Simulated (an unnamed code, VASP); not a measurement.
# TlBiO3 in two plane-wave programs

One calculation is typed for both programs; each brings its own data sets. How far apart do they land? The cell is generated by rule, not measured, and may not be a known phase. The cell is taken from a series of runs on this material, whose earlier steps may have relaxed, scaled, displaced or heated it; both programs get it as it stands.

Program: the unnamed code. Level of theory: plane waves, with VASP 6.6.1 beside it; PBEsol. Results are calculated unless marked as measured.

The structure was built from a prototype and need not be the compound's stable phase.

## 1. Set-up

The structure is trigonal, space group R-3c (No. 167). The conventional cell has a = 6.005 Å, b = 6.005 Å, c = 15.572 Å, α = 90.00°, β = 90.00°, γ = 120.00°. Nearest to Tl lie 3 O at 2.11 Å. Bi has 6 O at 2.34 Å nearest. O has 1 Tl at 2.11 Å and 2 Bi at 2.34 Å nearest. Farther neighbours and most contacts between anions are not listed.

As a file:

```cif
data_structure
_symmetry_space_group_name_H-M 'P 1'
_symmetry_Int_Tables_number 1
_cell_length_a 6.2420
_cell_length_b 6.2420
_cell_length_c 6.2420
_cell_angle_alpha 57.505
_cell_angle_beta 57.505
_cell_angle_gamma 57.505
_cell_volume 162.10
loop_
_atom_site_label
_atom_site_type_symbol
_atom_site_fract_x
_atom_site_fract_y
_atom_site_fract_z
_atom_site_occupancy
Tl1 Tl 0.75000 0.75000 0.75000 1
Tl2 Tl 0.25000 0.25000 0.25000 1
Bi3 Bi 0.50000 0.50000 0.50000 1
Bi4 Bi 0.00000 0.00000 0.00000 1
O5 O 0.10130 0.75000 0.39870 1
O6 O 0.89870 0.25000 0.60130 1
O7 O 0.39870 0.10130 0.75000 1
O8 O 0.60130 0.89870 0.25000 1
O9 O 0.25000 0.60130 0.89870 1
O10 O 0.75000 0.39870 0.10130 1
```

## 2. The unnamed code: relaxation of cell and atoms, PBEsol

The unnamed code runs on its PAW soft_1 files.

The relaxed volume is the usual yardstick between codes: in a stiff, nearly cubic crystal its relative difference is about their pressure difference at one cell divided by the bulk modulus.

Contents of input.yaml:

```yaml
crystal:
  lattice:
    - [3.002573322, 1.7335365157, 5.190578275]
    - [-3.002573322, 1.7335365157, 5.190578275]
    - [0.0, -3.4670730315, 5.190578275]
  atoms:
    - { symbol: Tl, position: [0.75, 0.75, 0.75] }
    - { symbol: Tl, position: [0.25, 0.25, 0.25] }
    - { symbol: Bi, position: [0.5, 0.5, 0.5] }
    - { symbol: Bi, position: [0.0, 0.0, 0.0] }
    - { symbol: O, position: [0.1012974871, 0.75, 0.3987025129] }
    - { symbol: O, position: [0.8987025129, 0.25, 0.6012974871] }
    - { symbol: O, position: [0.3987025129, 0.1012974871, 0.75] }
    - { symbol: O, position: [0.6012974871, 0.8987025129, 0.25] }
    - { symbol: O, position: [0.25, 0.6012974871, 0.8987025129] }
    - { symbol: O, position: [0.75, 0.3987025129, 0.1012974871] }
kpoints:
  mp_grid: { grid: [9, 9, 9] }
hamiltonian:
  xc: pbesol
  pseudopotentials: { kind: paw, paw: { folder: soft_1 }, xc_functional: pbe }
scf:
  occupations: { method: methfessel_paxton, width: 0.2 }
output:
  forces: true
  stress: true
  eigenvalues: true
relax:
  adjacent_minimum: "off"
  f_tol: 0.001
  max_steps: 60
  cell: { stress_tol: 0.01 }
```

The run is started by

```
$ dft run input.yaml --threads 4 --pin off --max-ram 16384MiB --backend cpu --events-out ev --progress --plain --runs-dir out
```

Numbers of over 12 decimals in the logs are rounded to 6 here.

The log of the run:

```text
Engine: dft, aarch64-unknown-linux-gnu
Pseudopotentials: kind: paw
Pseudopotential: Tl, paw, valence charge 13, recommended cutoff 420 eV (normal), soft_1/Tl.paw
Pseudopotential: Bi, paw, valence charge 15, recommended cutoff 420 eV (normal), soft_1/Bi.paw
Pseudopotential: O, paw, valence charge 6, recommended cutoff 420 eV (normal), soft_1/O.paw
Functional definition: PBEsol
  exchange = pbesol_x
  correlation = pbesol_c
Crystal: 10 atoms, lattice volume = 162.104 Å³
Basis set: ecut = 420 eV, 3173 PW (Γ), exchange–correlation on 90×90×90 points (8 copies of the dense FFT grid, shifted against one another)
Bands: 56, of which v1, the nominal top of the filled ones, is band 46 counted from 1 (45 counted from 0)
Symmetry: 12 space group operations
Space group: R-3c (ITA 167), of the structure as read, at distance tolerance 5.5e-5 Å
k-points: 85 of 729
Non-local potential: Tl, projectors of the file, l = 0: 2, l = 1: 2, l = 2: 2, l = 3: 1
Non-local potential: Bi, projectors of the file, l = 0: 2, l = 1: 2, l = 2: 2, l = 3: 1
Non-local potential: O, projectors of the file, l = 0: 2, l = 1: 2, l = 2: 1
PAW form: soft (Blöchl's): semilocal exchange-correlation on the pseudo side does not see the compensation charge
PAW frozen core: Tl, regenerated for the run's functional, and the local potential with it (the file was generated under x = pbe(κ = 0.804, μ = 0.219515), c = pbe(β = 0.066725))
PAW frozen core: Bi, regenerated for the run's functional, and the local potential with it (the file was generated under x = pbe(κ = 0.804, μ = 0.219515), c = pbe(β = 0.066725))
PAW frozen core: O, regenerated for the run's functional, and the local potential with it (the file was generated under x = pbe(κ = 0.804, μ = 0.219515), c = pbe(β = 0.066725))
PAW one-centre angular grid: Tl, 590 points (default); XC on 64 Gauss nodes
PAW one-centre angular grid: Bi, 590 points (default); XC on 64 Gauss nodes
PAW one-centre angular grid: O, 110 points (default); XC on 64 Gauss nodes
Initial density: superposition of atomic densities (chi_scale 0.1, normalization cell, long waves kept (reshape's long-wave potential 0.02 eV rms))
Initial wavefunctions: pseudopotential atomic-orbital guess
Functional: x = pbesol(κ = 0.804, μ = 0.123457), c = pbesol(β = 0.046)
SCF iter   1: F=—  HF=-50443.648348 eV  |F-HF|=—  |Δ(HF+E_count)|=         —  Δρ=5.50e-2  dr2=3.65e0  ethr=3.10e-3  ⟨swp⟩=5.9  Hψ=19197  notcnv=0
preconditioner: auto → Kerker (q_TF=auto, 2.483 Å⁻¹)  [metal: Δε(μ)=0.031 eV  Ē_g=15.782 eV  σ=0.200 eV  W_gap=0.13  n_scr=52 (ndim 8)  ℏωp=28.0 eV  f_vac=0.000  D(μ)=0.75/eV (n_scr^D=0)]
SCF iter   2: F=—  HF=-50442.945624 eV  |F-HF|=—  |Δ(HF+E_count)|=   7.03e-1  S|Δr|=    0.00e0  Δρ=2.73e-2  dr2=1.21e0  ethr=3.10e-3  ⟨swp⟩=3.0  Hψ=8465  notcnv=0  defer=293
SCF iter   3: F=—  HF=-50442.650873 eV  |F-HF|=—  |Δ(HF+E_count)|=   2.95e-1  S|Δr|=    0.00e0  Δρ=6.38e-3  dr2=1.24e-1  ethr=1.31e-3  ⟨swp⟩=2.0  Hψ=7552  notcnv=0  defer=293
SCF iter   4: F=—  HF=-50442.633149 eV  |F-HF|=—  |Δ(HF+E_count)|=   1.77e-2  S|Δr|=    0.00e0  Δρ=1.79e-3  dr2=1.11e-2  ethr=1.35e-4  ⟨swp⟩=2.8  Hψ=7203  notcnv=0  defer=293
SCF iter   5: F=—  HF=-50442.632721 eV  |F-HF|=—  |Δ(HF+E_count)|=   4.29e-4  S|Δr|=    0.00e0  Δρ=4.28e-4  dr2=4.94e-4  ethr=1.21e-5  ⟨swp⟩=2.0  Hψ=6053  notcnv=0  defer=293
SCF iter   6: F=—  HF=-50442.632780 eV  |F-HF|=—  |Δ(HF+E_count)|=   5.98e-5  S|Δr|=    0.00e0  Δρ=1.30e-4  dr2=5.30e-5  ethr=5.37e-7  ⟨swp⟩=2.5  Hψ=7723  notcnv=0  defer=293
SCF iter   7: F=—  HF=-50442.632883 eV  |F-HF|=—  |Δ(HF+E_count)|=   1.02e-4  S|Δr|=    0.00e0  Δρ=3.89e-5  dr2=3.39e-6  ethr=5.76e-8  ⟨swp⟩=2.1  Hψ=8460  notcnv=0  defer=293
SCF iter   8: F=—  HF=-50442.632883 eV  |F-HF|=—  |Δ(HF+E_count)|=   8.08e-7  S|Δr|=    0.00e0  Δρ=1.25e-5  dr2=3.75e-7  ethr=3.69e-9  ⟨swp⟩=2.0  Hψ=7551  notcnv=0  defer=293
SCF iter   9: F=-50442.632884 eV  HF=-50442.632884 eV  |F-HF|=2.56e-9  |Δ(HF+E_count)|=   2.23e-7  S|Δr|=    0.00e0  Δρ=3.56e-6  dr2=2.74e-8  ethr=1.09e-10  ⟨swp⟩=9.8  Hψ=20563  notcnv=0
SCF 1 converged in 9 iterations: F = -50442.632884 eV  dr2 = 2.74e-8
  greatest PAW one-centre occupation: 0.992 electrons in one spin orbital (limit 2), on the Bi atom at site 3 (counted from 0), in its partial waves of l = 2
relax step   1: F+E_penalty+E_count = -50442.63288355 eV  Δ(F+E_penalty+E_count) = +0.000e0 eV  max|allowed force component| = 7.088e-4 eV/Å  Δτ_max = 0.0000 Å  P = -0.001 GPa  Ω = 162.104 Å³  (9 SCF iters, dr2 threshold 1.00e-7 eV, accepted)
Initial density: handed on by an earlier stage of this run
Initial wavefunctions: pseudopotential atomic-orbital guess (no wavefunctions were taken with the density)
iter 1 solved again at ethr=2.04e-7 eV; its pass at ethr=3.10e-3 eV (dr2=1.88e-4 eV) is discarded
SCF iter   1: F=—  HF=-50442.632794 eV  |F-HF|=—  |Δ(HF+E_count)|=         —  Δρ=3.59e-6  dr2=2.79e-8  ethr=2.04e-7  ⟨swp⟩=3.0  Hψ=30560  notcnv=0
eigensolver tolerance schedule: the retry pair's looser diagonalisation over-reported the residual by 6735.91 of it (diagonalisation noise at 0.80 of the residual, at the tolerance the schedule requests for it); recorded, not acted on — ethr = c·dr2/N_el stays at c = 1.0e-1
preconditioner: auto → Resta (q_TF=auto, 2.483 Å⁻¹)  ε∞=4.3  [insulator: Δε(μ)=0.155 eV  Ē_g=15.365 eV  σ=0.200 eV  W_gap=0.53  n_scr=52 (ndim 8)  ℏωp=28.0 eV  f_vac=0.000  D(μ)=0.50/eV (n_scr^D=0)  ε∞_Penn≈4.3]
SCF iter   2: F=—  HF=-50442.632884 eV  |F-HF|=—  |Δ(HF+E_count)|=   8.93e-5  S|Δr|=    0.00e0  Δρ=2.30e-6  dr2=1.18e-8  ethr=3.03e-11  ⟨swp⟩=3.0  Hψ=9228  notcnv=0
SCF iter   3: F=—  HF=-50442.632884 eV  |F-HF|=—  |Δ(HF+E_count)|=   1.92e-9  S|Δr|=    0.00e0  Δρ=9.05e-7  dr2=1.61e-9  ethr=1.28e-11  ⟨swp⟩=2.6  Hψ=8645  notcnv=0
SCF iter   4: F=—  HF=-50442.632884 eV  |F-HF|=—  |Δ(HF+E_count)|=  2.91e-11  S|Δr|=    0.00e0  Δρ=3.91e-7  dr2=1.68e-10  ethr=1.74e-12  ⟨swp⟩=2.0  Hψ=8670  notcnv=0
SCF iter   5: F=-50442.632884 eV  HF=-50442.632884 eV  |F-HF|=7.28e-12  |Δ(HF+E_count)|=  6.55e-11  S|Δr|=    0.00e0  Δρ=4.58e-8  dr2=3.26e-12  ethr=1.00e-12  ⟨swp⟩=5.0  Hψ=22657  notcnv=0
SCF 2 converged in 5 iterations: F = -50442.632884 eV  dr2 = 3.26e-12
  greatest PAW one-centre occupation: 0.992 electrons in one spin orbital (limit 2), on the Bi atom at site 2 (counted from 0), in its partial waves of l = 2
relax step   2: F+E_penalty+E_count = -50442.63288355 eV  Δ(F+E_penalty+E_count) = -5.937e-9 eV  max|allowed force component| = 7.204e-4 eV/Å  Δτ_max = 0.0000 Å  P = -0.001 GPa  Ω = 162.104 Å³  stress off target by 2.07e-3 GPa  SCF on the basis re-selected at this cell (its energy is not comparable with the rows above)  (5 SCF iters)
basis re-selected at this cell: Δ(F+E_penalty+E_count) = -5.937e-9 eV, ΔP = -0.000 GPa vs the last step (what re-selecting the basis moved, of the pressure what is left beyond the Pulay correction that the steps carried, after the strain that the cell walked since its last selection, with what the two solves' SCF thresholds leave and, on support functions, any second-order correction that the steps lacked; it is no m [...]
SCF converged after 5 iterations
Stability not checked: this state was not tested for a lower state beside it, because cold or Methfessel-Paxton smearing, or corrected tetrahedra, fill the levels in a way that the test cannot read (fill_not_monotonic; see scf.lower_state_search)
Free energy (F): -50442.632884 eV
Harris-Foulkes:  -50442.632884 eV  (|F-HF|=7.28e-12)
Internal energy: -50442.639453 eV  (E = F + TS)
E sigma→0 (E₀):  -50442.634526 eV
Entropy (-TS):   0.006570 eV (0.657 meV/atom)
Fermi energy:    9.896492 eV
Step filling:    the computed levels leave a gap of 0.0480 eV = 0.2 smearing widths at the electron count; against every level under it full and every level over it empty, smearing changes F+E_penalty+E_count by +2.817 meV and its σ→0 estimate by +1.175 meV
--- Per-component energies (eV) ---
  E_band       = -182.638362
  E_kinetic    = 2039.771134
  E_local      = -6008.131845  (includes V_loc(G=0)·N_el)
  E_nonlocal   = 1777.769135
  E_hartree    = 2192.981991
  E_xc         = -1086.861814
  E_vxc        = -1044.521108  (∫ρ·V_xc dr)
  E_paw        = -42038.948651  (= ΣΔE_a)
  E_vpaw       = -1333.494490  (= ΣTr[D̂ρ^β])
  E_aug_tail   = 0.004800  (compensation charges beyond the density's cutoff)
  E_ewald      = -7319.692184
  E_core_change = 0.467981  (= ΣΔE_core)
  E_smearing   = 0.006570  (= −TS)
  E_closure    = 0.000000  (closes the sum)
  Σ components = -50442.632884   (vs F -50442.632884, Δ=0.00e0)
--- Forces (eV/Å), atoms counted from 1 ---
  atom   1  Tl    -0.00000000    -0.00000000     0.00000000
  atom   2  Tl     0.00000000     0.00000000     0.00000000
  atom   3  Bi     0.00000000     0.00000000     0.00000000
  atom   4  Bi     0.00000000    -0.00000000    -0.00000000
  atom   5  O      0.00036019     0.00062387     0.00000000
  atom   6  O     -0.00036019    -0.00062387    -0.00000000
  atom   7  O     -0.00072038     0.00000000     0.00000000
  atom   8  O      0.00072038    -0.00000000     0.00000000
  atom   9  O     -0.00036019     0.00062387     0.00000000
  atom  10  O      0.00036019    -0.00062387    -0.00000000
  max |Σ_I F_I| component: 5.78e-18 eV/Å
--- Stress (GPa, compression-positive) ---
       -0.002074      -0.000000       0.000000
       -0.000000      -0.002074      -0.000000
        0.000000      -0.000000       0.001634
  P = ⅓ Tr σ = -0.0008 GPa (-0.008 kbar)
--- Band table (eV; the first three rows and the last of 85) ---
  k-point 0: bands = [... 42 lower, 7.5050, 7.5068, 7.5068, 9.9126, 9.9803, 10.3901, 12.8313, 12.8313, ... 6 higher]
  k-point 1: bands = [... 42 lower, 7.4658, 7.5059, 7.5325, 9.7572, 10.1264, 10.3112, 12.9553, 12.9862, ... 6 higher]
  k-point 2: bands = [... 42 lower, 7.4286, 7.4889, 7.6634, 9.3256, 10.1864, 10.4705, 12.9620, 13.1440, ... 6 higher]
  k-point 84: bands = [... 42 lower, 7.4071, 7.4425, 8.0271, 8.1386, 10.6503, 10.6632, 12.9944, 13.1254, ... 6 higher]
--- Relaxed structure (1 steps of the walk, 1 accepted, 1 SCFs on fresh bases) ---
  F+E_penalty+E_count = -50442.63288355 eV   max|allowed force component| = 7.204e-4 eV/Å   (the final SCF, on the basis selected at the relaxed cell)
  cell:  # Å, volume = 162.1040 Å³
    - [3.002573, 1.733537, 5.190578]
    - [-3.002573, 1.733537, 5.190578]
    - [0.0, -3.467073, 5.190578]
  atoms:
    - { symbol: Tl, position: [0.75, 0.75, 0.75] }
    - { symbol: Tl, position: [0.250000, 0.250000, 0.25] }
    - { symbol: Bi, position: [0.500000, 0.500000, 0.5] }
    - { symbol: Bi, position: [0.0, 0.0, 0.0] }
    - { symbol: O, position: [0.101297, 0.75, 0.3987025129] }
    - { symbol: O, position: [0.898703, 0.250000, 0.6012974871] }
    - { symbol: O, position: [0.398703, 0.101297, 0.75] }
    - { symbol: O, position: [0.601297, 0.898703, 0.250000] }
    - { symbol: O, position: [0.250000, 0.601297, 0.898703] }
    - { symbol: O, position: [0.750000, 0.398703, 0.101297] }
```

It took 28 s on 4 threads of Arm Neoverse V1, shared host; peak memory 0.91 GiB.

The column dr2 measures how far the density is from self-consistency, as an energy; F and HF (Harris–Foulkes) agree once it is small.

(Continued in part 2 of 2.)

[Lines on the potential files, build, host, timing and source positions are cut from VASP's logs without a mark.]

[Logs are printed without paths, hosts, clocks, repeated set-up lines and the standing remarks that a program may print on its own settings, such as how far it seeks lower states.]

[Hosts, paths, dates, database ids (printed as entryN), source tags and the programs' standing remarks are cut or masked in the printed files.]

[VASP runs that did not converge can be left out without a line of their own.]
